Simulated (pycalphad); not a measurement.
Source of the numbers: pycalphad with the COST 507 light-alloy database (1999); pressure 1 atm. The database dates from 1999; later assessments differ in places, in temperatures and in the compounds included.

Molar enthalpy of Sn-0.9Al (at.%) in equilibrium (SER reference):

```tsv
T (°C)	H (kJ/mol)	phases
377	17.35	liquid
357	16.78	liquid
337	16.21	liquid
317	15.63	liquid
297	15.06	liquid
277	14.47	liquid
257	13.89	liquid
247	13.60	liquid
237	13.30	liquid
227	6.03	bct (Sn)
217	5.71	bct (Sn) + fcc
197	5.06	bct (Sn) + fcc
177	4.42	bct (Sn) + fcc
157	3.80	bct (Sn) + fcc
137	3.19	bct (Sn) + fcc
117	2.59	bct (Sn) + fcc
97	2.01	bct (Sn) + fcc
77	1.44	bct (Sn) + fcc
57	0.88	bct (Sn) + fcc
37	0.33	bct (Sn) + fcc
```

Cooling from 237 °C to 227 °C, across the freezing range, releases 7.3 kJ/mol, or 61.7 J/g. The slope is 30 J/(mol K) in the liquid and 31 J/(mol K) just below the solidus, where it includes any heat of precipitation. Liquidus 231 °C, solidus 230 °C. Changes were sought between steps of 10 K, so a narrower field can be missed.
